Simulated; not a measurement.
**Y on Cu(110): change of the work function**

How does Y on the hollow site change the work function of Cu(110) as the layer fills?

Main program and level: unnamed code; plane-wave DFT, PBE, built-in PAW.

## (1) Starting point

The cell holds 4 atoms: 4 Cu. Cell: a = 3.610 Å, b = 2.553 Å, c = 21.829 Å, α = 90.0°, β = 90.0°, γ = 90.0°. Vacuum lies along c.

## (2) The clean slab

The bare slab comes first, as the zero from which every change is counted. The two lowest layers are held at bulk places and the upper ones relax. The dipole correction removes the false field that a one-sided slab makes across the periodic vacuum, so each face gets a flat vacuum level of its own.

input.yaml

```yaml
crystal:
  lattice:
    - [3.61, 0.0, 0.0]
    - [0.0, 2.5526554801, 0.0]
    - [0.0, 0.0, 21.8289832201]
  atoms:
    - { symbol: Cu, position: [0.5, 0.5, 0.412295887] }
    - { symbol: Cu, position: [0.0, 0.0, 0.4707652957] }
    - { symbol: Cu, position: [0.5, 0.5, 0.5292347043] }
    - { symbol: Cu, position: [0.0, 0.0, 0.587704113] }
kpoints:
  mp_grid: { grid: [12, 12, 1] }
hamiltonian:
  xc: pbe
scf:
  occupations: { method: fermi_dirac, width: 0.1 }
  convergence: { dr2_threshold: 1.0e-08 }
efield:
  axis: 3
  dipole_correction: true
  ramp_position: 0.97
  ramp_width: 0.06
relax:
  f_tol: 0.02
  max_steps: 60
  constraints: [{ sites: [0, 1] }]
output:
  write_potential: true
  write_density: true
  volumetric_format: npy
```

Launch:

```sh
$ dft run input.yaml --threads 4 --pin off --max-ram 16384MiB --backend cpu --events-out ev --progress --plain --runs-dir out
```

Numbers of over 12 decimals in the logs are rounded to 6 here.

Log:

```text
Engine: dft, aarch64-unknown-linux-gnu
Pseudopotentials: kind: paw
Pseudopotential: Cu, paw, valence charge 19, recommended cutoff 420 eV (normal), Cu.paw
Functional definition: PBE
  parameter kappa = 0.804
  parameter beta = 0.066725
  exchange = pbe_x(kappa = kappa, mu = beta*pi^2/3)
  correlation = pbe_c(beta = beta)
Crystal: 4 atoms, lattice volume = 201.156 Å³
Basis set: ecut = 420 eV, 3941 PW (Γ), exchange–correlation on 50×36×300 points (8 copies of the dense FFT grid, shifted against one another)
Bands: 46, of which v1, the nominal top of the filled ones, is band 38 counted from 1 (37 counted from 0)
Symmetry: 4 space group operations
k-points: 49 of 144
Non-local potential: Cu, projectors of the file, l = 0: 3, l = 1: 2, l = 2: 3, l = 3: 1
PAW form: soft (Blöchl's): semilocal exchange-correlation on the pseudo side does not see the compensation charge
PAW one-centre angular grid: Cu, 590 points (default); XC on 64 Gauss nodes
Initial density: superposition of atomic densities (neutral atoms: chi_scale 0, normalization atom), corrected by the library's trained network
Initial wavefunctions: pseudopotential atomic-orbital guess
Functional: x = pbe(κ = 0.804, μ = 0.219515), c = pbe(β = 0.066725)
SCF iter   1: F=—  HF=-26498.839620 eV  |F-HF|=—  |Δ(HF+E_count)|=         —  Δρ=1.83e-3  dr2=3.89e-2  ethr=1.77e-3  p=0.000 e·Å  D=1.06e-13 V/Å  ΔV_dip=-0.00 eV  dr2_dipole=1.81e-9  V_vac-E_F(+/−)=4.30/4.30 eV  ⟨swp⟩=8.6  Hψ=10023  notcnv=0  defer=21
efield: sawtooth ramp at fractional position 0.9700 (set: `efield.ramp_position`, or a place that a band, a saddle search or an elastic batch's reference lends), width 0.0600; the density the first Hamiltonian is built on has a dipole p = 0.000 e·Å; the dipole correction subtracts the counter field D = 1.06e-13 V/Å, which shifts the + side's vacuum level by -0.00 eV against the − side's; the planar-averaged density in the ramp window peaks in size at 2.8e-6 e/Å³
preconditioner: auto → LDOS  [metal: Δε(μ)=0.026 eV  Ē_g=7.341 eV  σ=0.100 eV  W_gap=0.07  n_scr=38 (ndim 8)  ℏωp=17.4 eV  f_vac=0.693  D(μ)=1.55/eV (n_scr^D=8)  β→1.0]
SCF iter   2: F=—  HF=-26498.849872 eV  |F-HF|=—  |Δ(HF+E_count)|=   1.03e-2  Δρ=4.30e-3  dr2=2.76e-2  ethr=5.11e-5  p=0.000 e·Å  D=3.40e-5 V/Å  ΔV_dip=-0.00 eV  dr2_dipole=5.64e-8  V_vac-E_F(+/−)=4.39/4.39 eV  ⟨swp⟩=2.1  Hψ=4075  notcnv=0  defer=70
SCF iter   3: F=—  HF=-26498.844253 eV  |F-HF|=—  |Δ(HF+E_count)|=   5.62e-3  Δρ=8.28e-4  dr2=2.23e-3  ethr=3.63e-5  p=0.000 e·Å  D=1.32e-5 V/Å  ΔV_dip=-0.00 eV  dr2_dipole=4.17e-9  V_vac-E_F(+/−)=4.39/4.39 eV  ⟨swp⟩=2.1  Hψ=2910  notcnv=0  defer=70
SCF iter   4: F=—  HF=-26498.844462 eV  |F-HF|=—  |Δ(HF+E_count)|=   2.09e-4  Δρ=7.03e-4  dr2=8.80e-4  ethr=2.94e-6  p=0.000 e·Å  D=1.59e-5 V/Å  ΔV_dip=-0.00 eV  dr2_dipole=8.07e-10  V_vac-E_F(+/−)=4.38/4.38 eV  ⟨swp⟩=2.0  Hψ=3327  notcnv=0  defer=70
SCF iter   5: F=—  HF=-26498.844444 eV  |F-HF|=—  |Δ(HF+E_count)|=   1.79e-5  Δρ=3.29e-4  dr2=1.36e-4  ethr=1.16e-6  p=0.000 e·Å  D=8.77e-6 V/Å  ΔV_dip=-0.00 eV  dr2_dipole=4.02e-9  V_vac-E_F(+/−)=4.40/4.40 eV  ⟨swp⟩=2.0  Hψ=3374  notcnv=0  defer=70
SCF iter   6: F=—  HF=-26498.844443 eV  |F-HF|=—  |Δ(HF+E_count)|=   1.25e-6  Δρ=1.60e-4  dr2=3.83e-5  ethr=1.79e-7  p=0.000 e·Å  D=8.06e-6 V/Å  ΔV_dip=-0.00 eV  dr2_dipole=3.91e-10  V_vac-E_F(+/−)=4.40/4.40 eV  ⟨swp⟩=2.0  Hψ=3190  notcnv=0  defer=70
SCF iter   7: F=—  HF=-26498.844445 eV  |F-HF|=—  |Δ(HF+E_count)|=   2.31e-6  Δρ=3.90e-5  dr2=3.52e-6  ethr=5.04e-8  p=0.000 e·Å  D=5.04e-6 V/Å  ΔV_dip=-0.00 eV  dr2_dipole=8.00e-10  V_vac-E_F(+/−)=4.40/4.40 eV  ⟨swp⟩=2.0  Hψ=3148  notcnv=0  defer=70
SCF iter   8: F=—  HF=-26498.844410 eV  |F-HF|=—  |Δ(HF+E_count)|=   3.60e-5  Δρ=2.98e-5  dr2=1.11e-6  ethr=4.63e-9  p=0.000 e·Å  D=4.46e-6 V/Å  ΔV_dip=-0.00 eV  dr2_dipole=1.52e-9  V_vac-E_F(+/−)=4.41/4.41 eV  ⟨swp⟩=2.1  Hψ=3322  notcnv=0  defer=70
SCF iter   9: F=—  HF=-26498.844409 eV  |F-HF|=—  |Δ(HF+E_count)|=   5.06e-7  Δρ=6.35e-6  dr2=4.66e-8  ethr=1.46e-9  p=0.000 e·Å  D=3.70e-8 V/Å  ΔV_dip=-0.00 eV  dr2_dipole=3.88e-10  V_vac-E_F(+/−)=4.41/4.41 eV  ⟨swp⟩=2.0  Hψ=3183  notcnv=0  defer=70
SCF iter  10: F=—  HF=-26498.844410 eV  |F-HF|=—  |Δ(HF+E_count)|=   6.09e-7  Δρ=7.31e-6  dr2=7.27e-8  ethr=1.32e-11  p=0.000 e·Å  D=1.52e-6 V/Å  ΔV_dip=-0.00 eV  dr2_dipole=1.42e-10  V_vac-E_F(+/−)=4.41/4.41 eV  ⟨swp⟩=9.8  Hψ=15618  notcnv=0
SCF iter  11: F=—  HF=-26498.844410 eV  |F-HF|=—  |Δ(HF+E_count)|=   3.22e-8  Δρ=4.38e-6  dr2=2.56e-8  ethr=6.13e-11  p=-0.000 e·Å  D=-3.91e-7 V/Å  ΔV_dip=0.00 eV  dr2_dipole=9.43e-11  V_vac-E_F(+/−)=4.41/4.41 eV  ⟨swp⟩=2.0  Hψ=3412  notcnv=0  defer=61
SCF iter  12: F=-26498.844410 eV  HF=-26498.844410 eV  |F-HF|=4.72e-9  |Δ(HF+E_count)|=   3.60e-8  Δρ=7.69e-7  dr2=8.90e-10  ethr=1.32e-11  p=0.000 e·Å  D=9.67e-8 V/Å  ΔV_dip=-0.00 eV  dr2_dipole=1.50e-12  V_vac-E_F(+/−)=4.41/4.41 eV  ⟨swp⟩=8.8  Hψ=13775  notcnv=0
SCF 1 converged in 12 iterations: F = -26498.844410 eV  dr2 = 8.90e-10
  greatest PAW one-centre occupation: 1.000 electrons in one spin orbital (limit 2), on the Cu atom at site 0 (counted from 0), in its partial waves of l = 0
relax step   1: F+E_penalty+E_count = -26498.84440968 eV  Δ(F+E_penalty+E_count) = +0.000e0 eV  max|allowed force component| = 4.337e-1 eV/Å  Δτ_max = 0.0000 Å  (12 SCF iters, accepted)
Initial density: handed on by an earlier stage of this run
Initial wavefunctions: those handed on with the density
iter 1 solved again at ethr=2.74e-6 eV; its pass at ethr=3.10e-3 eV (dr2=2.08e-3 eV) is discarded
SCF iter   1: F=—  HF=-26498.856508 eV  |F-HF|=—  |Δ(HF+E_count)|=         —  Δρ=1.47e-3  dr2=2.03e-3  ethr=2.74e-6  p=0.000 e·Å  D=2.88e-7 V/Å  ΔV_dip=-0.00 eV  dr2_dipole=7.89e-6  V_vac-E_F(+/−)=4.41/4.41 eV  ⟨swp⟩=2.4  Hψ=7328  notcnv=0  defer=69
efield: sawtooth ramp at fractional position 0.9700 (set: `efield.ramp_position`, or a place that a band, a saddle search or an elastic batch's reference lends), width 0.0600; the density the first Hamiltonian is built on has a dipole p = 0.000 e·Å; the dipole correction subtracts the counter field D = 2.88e-7 V/Å, which shifts the + side's vacuum level by -0.00 eV against the − side's; the planar-averaged density in the ramp window peaks in size at 3.4e-6 e/Å³
preconditioner: auto → LDOS  [metal: Δε(μ)=0.060 eV  Ē_g=7.457 eV  σ=0.100 eV  W_gap=0.15  n_scr=38 (ndim 8)  ℏωp=17.4 eV  f_vac=0.692  D(μ)=1.63/eV (n_scr^D=8)  β→1.0]
[...]
SCF iter   6: F=—  HF=-26498.855709 eV  |F-HF|=—  |Δ(HF+E_count)|=   6.73e-7  Δρ=1.18e-5  dr2=4.45e-7  ethr=1.14e-8  p=-0.000 e·Å  D=-4.32e-5 V/Å  ΔV_dip=0.00 eV  dr2_dipole=9.52e-8  V_vac-E_F(+/−)=4.42/4.41 eV  ⟨swp⟩=2.0  Hψ=3175  notcnv=0  defer=69
SCF iter   7: F=—  HF=-26498.855710 eV  |F-HF|=—  |Δ(HF+E_count)|=   8.11e-7  Δρ=1.42e-5  dr2=2.36e-7  ethr=5.85e-10  p=-0.000 e·Å  D=-2.57e-5 V/Å  ΔV_dip=0.00 eV  dr2_dipole=4.44e-10  V_vac-E_F(+/−)=4.41/4.41 eV  ⟨swp⟩=3.6  Hψ=4527  notcnv=0  defer=69
SCF iter   8: F=—  HF=-26498.855710 eV  |F-HF|=—  |Δ(HF+E_count)|=   6.52e-8  Δρ=3.89e-6  dr2=2.55e-8  ethr=3.11e-10  p=-0.000 e·Å  D=-1.95e-5 V/Å  ΔV_dip=0.00 eV  dr2_dipole=2.43e-11  V_vac-E_F(+/−)=4.41/4.41 eV  ⟨swp⟩=2.0  Hψ=3159  notcnv=0  defer=69
SCF iter   9: F=-26498.855710 eV  HF=-26498.855710 eV  |F-HF|=7.19e-9  |Δ(HF+E_count)|=   5.22e-8  Δρ=1.91e-6  dr2=7.73e-9  ethr=1.32e-11  p=-0.000 e·Å  D=-1.52e-5 V/Å  ΔV_dip=0.00 eV  dr2_dipole=1.50e-10  V_vac-E_F(+/−)=4.41/4.41 eV  ⟨swp⟩=9.0  Hψ=14752  notcnv=0
SCF 2 converged in 9 iterations: F = -26498.855710 eV  dr2 = 7.73e-9
relax step   2: F+E_penalty+E_count = -26498.85571010 eV  Δ(F+E_penalty+E_count) = -1.130e-2 eV  max|allowed force component| = 3.031e-1 eV/Å  Δτ_max = 0.0205 Å  (9 SCF iters, accepted)
SCF iter   1: F=—  HF=-26498.870318 eV  |F-HF|=—  |Δ(HF+E_count)|=         —  Δρ=3.28e-3  dr2=1.04e-2  ethr=1.38e-4  p=-0.000 e·Å  D=-1.53e-5 V/Å  ΔV_dip=0.00 eV  dr2_dipole=6.45e-5  V_vac-E_F(+/−)=4.42/4.42 eV  ⟨swp⟩=4.6  Hψ=5913  notcnv=0  defer=69
efield: sawtooth ramp at fractional position 0.9700 (set: `efield.ramp_position`, or a place that a band, a saddle search or an elastic batch's reference lends), width 0.0600; the density the first Hamiltonian is built on has a dipole p = -0.000 e·Å; the dipole correction subtracts the counter field D = -1.53e-5 V/Å, which shifts the + side's vacuum level by +0.00 eV against the − side's; the planar-averaged density in the ramp window peaks in size at 5.0e-6 e/Å³
preconditioner: auto → LDOS  [metal: Δε(μ)=0.062 eV  Ē_g=7.466 eV  σ=0.100 eV  W_gap=0.15  n_scr=38 (ndim 8)  ℏωp=17.4 eV  f_vac=0.693  D(μ)=1.60/eV (n_scr^D=8)  β→1.0]
SCF iter   2: F=—  HF=-26498.867852 eV  |F-HF|=—  |Δ(HF+E_count)|=   2.47e-3  Δρ=2.53e-3  dr2=9.92e-3  ethr=1.36e-5  p=-0.001 e·Å  D=-6.25e-4 V/Å  ΔV_dip=0.01 eV  dr2_dipole=2.97e-4  V_vac-E_F(+/−)=4.46/4.44 eV  ⟨swp⟩=2.0  Hψ=4766  notcnv=0  defer=67
SCF iter   3: F=—  HF=-26498.868104 eV  |F-HF|=—  |Δ(HF+E_count)|=   2.53e-4  Δρ=2.95e-3  dr2=1.06e-2  ethr=1.31e-5  p=0.001 e·Å  D=4.83e-4 V/Å  ΔV_dip=-0.01 eV  dr2_dipole=3.95e-5  V_vac-E_F(+/−)=4.42/4.43 eV  ⟨swp⟩=2.0  Hψ=4201  notcnv=0  defer=67
SCF iter   4: F=—  HF=-26498.866892 eV  |F-HF|=—  |Δ(HF+E_count)|=   1.21e-3  Δρ=1.88e-3  dr2=4.37e-3  ethr=1.31e-5  p=0.000 e·Å  D=2.41e-4 V/Å  ΔV_dip=-0.01 eV  dr2_dipole=1.68e-5  V_vac-E_F(+/−)=4.42/4.43 eV  ⟨swp⟩=1.0  Hψ=2189  notcnv=0  defer=67
SCF iter   5: F=—  HF=-26498.866134 eV  |F-HF|=—  |Δ(HF+E_count)|=   7.59e-4  Δρ=4.79e-4  dr2=2.67e-4  ethr=5.75e-6  p=-0.000 e·Å  D=-1.94e-4 V/Å  ΔV_dip=0.00 eV  dr2_dipole=4.24e-7  V_vac-E_F(+/−)=4.43/4.43 eV  ⟨swp⟩=2.0  Hψ=3232  notcnv=0  defer=67
SCF iter   6: F=—  HF=-26498.866070 eV  |F-HF|=—  |Δ(HF+E_count)|=   6.40e-5  Δρ=6.53e-5  dr2=7.23e-6  ethr=3.51e-7  p=-0.000 e·Å  D=-2.68e-4 V/Å  ΔV_dip=0.01 eV  dr2_dipole=2.92e-7  V_vac-E_F(+/−)=4.43/4.43 eV  ⟨swp⟩=2.0  Hψ=3246  notcnv=0  defer=67
SCF iter   7: F=—  HF=-26498.866019 eV  |F-HF|=—  |Δ(HF+E_count)|=   5.04e-5  Δρ=3.49e-5  dr2=2.80e-6  ethr=9.52e-9  p=-0.000 e·Å  D=-3.00e-4 V/Å  ΔV_dip=0.01 eV  dr2_dipole=3.05e-7  V_vac-E_F(+/−)=4.43/4.43 eV  ⟨swp⟩=2.0  Hψ=3994  notcnv=0  defer=67
SCF iter   8: F=—  HF=-26498.866020 eV  |F-HF|=—  |Δ(HF+E_count)|=   3.36e-7  Δρ=3.28e-5  dr2=1.56e-6  ethr=3.69e-9  p=-0.000 e·Å  D=-3.00e-4 V/Å  ΔV_dip=0.01 eV  dr2_dipole=7.27e-8  V_vac-E_F(+/−)=4.43/4.43 eV  ⟨swp⟩=2.0  Hψ=3106  notcnv=0  defer=67
SCF iter   9: F=—  HF=-26498.866020 eV  |F-HF|=—  |Δ(HF+E_count)|=   3.68e-8  Δρ=5.54e-6  dr2=1.37e-7  ethr=2.06e-9  p=-0.000 e·Å  D=-3.03e-4 V/Å  ΔV_dip=0.01 eV  dr2_dipole=2.28e-8  V_vac-E_F(+/−)=4.43/4.43 eV  ⟨swp⟩=2.0  Hψ=3039  notcnv=0  defer=67
SCF iter  10: F=-26498.866020 eV  HF=-26498.866020 eV  |F-HF|=6.30e-8  |Δ(HF+E_count)|=   1.36e-7  Δρ=1.69e-6  dr2=5.93e-9  ethr=1.32e-11  p=-0.000 e·Å  D=-3.04e-4 V/Å  ΔV_dip=0.01 eV  dr2_dipole=2.60e-10  V_vac-E_F(+/−)=4.43/4.43 eV  ⟨swp⟩=7.9  Hψ=15785  notcnv=0
SCF 3 converged in 10 iterations: F = -26498.866020 eV  dr2 = 5.93e-9
relax step   3: F+E_penalty+E_count = -26498.86601991 eV  Δ(F+E_penalty+E_count) = -1.031e-2 eV  max|allowed force component| = 6.178e-3 eV/Å  Δτ_max = 0.0556 Å  (10 SCF iters, accepted)
NSCF: frozen V_eff on 49 k-points
the search or the solves at the SCF's close seem to have found levels that the self-consistency loop had missed (the run counts 1). By its estimate they hold under 1e-12 electrons; where the run keeps them, the occupations were computed again with them
WARN: The input density's exchange-correlation potential varies sharply where the density is thin. Do not read a vacuum level from v_tot or v_xc, or from such a field of the output density. On a cell that repeats whose density bears no net charge and no dipole along the vacuum's axis use v_es (v_loc + v_h of the components); under efield.dipole_correction with no amplitude use v_es + v_field, which holds any external [...]
SCF converged after 10 iterations
Free energy (F): -26498.866020 eV
Harris-Foulkes:  -26498.866020 eV  (|F-HF|=6.30e-8)
Internal energy: -26498.813342 eV  (E = F + TS)
E sigma→0 (E₀):  -26498.839681 eV
Entropy (-TS):   -0.052678 eV (-13.170 meV/atom)
Fermi energy:    0.599702 eV
Dipole field:    D = -0.000325 V/Å  (p = -0.000362 e·Å, saw-weighted, corrected)
Work function:   Φ+ = 4.4340 eV   Φ− = 4.4269 eV
Levels:          The Fermi level and band energies are counted from a zero that moves with the ramp; work functions are not
--- Per-component energies (eV) ---
  E_band       = -2645.086878
  E_kinetic    = 1197.356169
  E_local      = -139158.539093  (includes V_loc(G=0)·N_el)
  E_nonlocal   = 1570.109891
  E_hartree    = 68014.073036
  E_xc         = -353.452586
  E_vxc        = -455.672865  (∫ρ·V_xc dr)
  E_paw        = -6661.783576  (= ΣΔE_a)
  E_vpaw       = -1826.478684  (= ΣTr[D̂ρ^β])
  E_aug_tail   = 0.001113  (compensation charges beyond the density's cutoff)
  E_efield     = 0.000000  (sawtooth field / dipole correction)
  E_vefield    = 0.000260  (∫n·V_field dr)
  E_ewald      = 48893.421704
  E_smearing   = -0.052678  (= −TS)
  E_closure    = -0.000000  (closes the sum)
  Σ components = -26498.866020   (vs F -26498.866020, Δ=0.00e0)
--- Forces (eV/Å), atoms counted from 1 ---
  atom   1  Cu     0.00000000     0.00000000     0.39489461
  atom   2  Cu     0.00000000     0.00000000    -0.39547072
  atom   3  Cu     0.00000000     0.00000000     0.00617833
  atom   4  Cu     0.00000000     0.00000000    -0.00556442
  max |Σ_I F_I| component: 3.78e-5 eV/Å
--- Band table (eV; the first three rows and the last of 49) ---
  k-point 0: bands = [... 34 lower, -1.1118, -0.9747, -0.9585, -0.7847, -0.0266, 2.7061, 3.7012, 4.5938, ... 4 higher]
  k-point 1: bands = [... 34 lower, -1.0342, -1.0075, -0.8924, -0.8681, 0.1231, 2.8767, 4.0118, 4.7516, ... 4 higher]
  k-point 2: bands = [... 34 lower, -1.0976, -1.0026, -0.9500, -0.8175, 0.5503, 3.3665, 4.8493, 5.2218, ... 4 higher]
  k-point 48: bands = [... 34 lower, -0.8274, -0.7855, 1.2466, 1.2826, 4.3491, 4.4451, 4.8089, 4.8495, ... 4 higher]
--- Relaxed structure (3 steps of the walk, 3 accepted, 0 SCFs on fresh bases) ---
  F+E_penalty+E_count = -26498.86601991 eV   max|allowed force component| = 6.178e-3 eV/Å
  atoms:
    - { symbol: Cu, position: [0.5, 0.5, 0.412296] }
    - { symbol: Cu, position: [0.0, 0.0, 0.4707652957] }
    - { symbol: Cu, position: [0.5, 0.5, 0.532718] }
    - { symbol: Cu, position: [0.0, 0.0, 0.586149] }
```

Run time: 31 s. Hardware: 4 threads of Arm Neoverse V2, shared host; peak memory 0.66 GiB; 2 min of CPU time.

Relaxation path:

```tsv
step	energy less that of the first step (eV)	largest force component (eV/Å)
1	0.0000	0.4337
2	-0.0113	0.3031
3	-0.0216	0.0062
```

The run keeps the 4 symmetry operations that it works with, so distortions that break them were not tested.

The atoms that moved most (Å):

```tsv
atom	dx	dy	dz	length
Cu3	0.000	0.000	0.076	0.076
Cu4	0.000	0.000	-0.034	0.034
```

The relaxed structure:

```xyz
4
Lattice="3.6100 0.0000 0.0000 0.0000 2.5527 0.0000 0.0000 0.0000 21.8290" Properties=species:S:1:pos:R:3
Cu    1.8050    1.2763    9.0000
Cu    0.0000    0.0000   10.2763
Cu    1.8050    1.2763   11.6287
Cu    0.0000    0.0000   12.7950
```

Numbers from this step:

```yaml
energy_at_zero_smearing: -26498.8397 eV
work_function_upper_face: 4.434 eV
dipole_along_the_normal: -3.62e-4 e·Å
```

Running mean over 1.276 Å of the planar mean; the ramp of the sawtooth is left out. Table of electron's electrostatic potential energy less the Fermi level by z:

```tsv
z (Å)	electron's electrostatic potential energy less the Fermi level (eV)
2.91	4.43
3.35	4.43
3.78	4.43
4.22	4.43
4.66	4.43
5.09	4.42
5.53	4.42
5.97	4.41
6.40	4.37
6.84	4.26
7.28	3.93
7.71	2.84
8.15	-0.361
8.59	-4.66
9.02	-7.63
9.46	-8.48
9.90	-8.65
10.33	-8.48
10.77	-8.18
11.06	-8.21
11.50	-8.77
11.93	-9.61
12.37	-9.54
12.81	-8.07
13.24	-4.48
13.68	-0.0706
14.12	2.99
14.55	3.97
14.99	4.27
15.43	4.38
15.86	4.41
16.30	4.43
16.74	4.43
17.17	4.43
17.61	4.43
18.05	4.43
18.48	4.43
18.92	4.43
```

The relaxation took 3 steps and lowered the energy by 0.022 eV; the largest force on the free atoms ends at 0.0062 eV/Å.

The work function of the upper face is 4.43 eV.

(Continued in part 2 of 4.)

[Logs are printed without paths, hosts, clocks, repeated set-up lines and the standing remarks that a program may print on its own settings, such as how far it seeks lower states.]

[Hosts, paths, dates, database ids (printed as entryN), source tags and the programs' standing remarks are cut or masked in the printed files.]

[Maps of the electrostatic potential energy from the program leave out the sawtooth potential of an applied field or a dipole correction, so their vacuum need not be flat; planar profiles and work functions include it.]
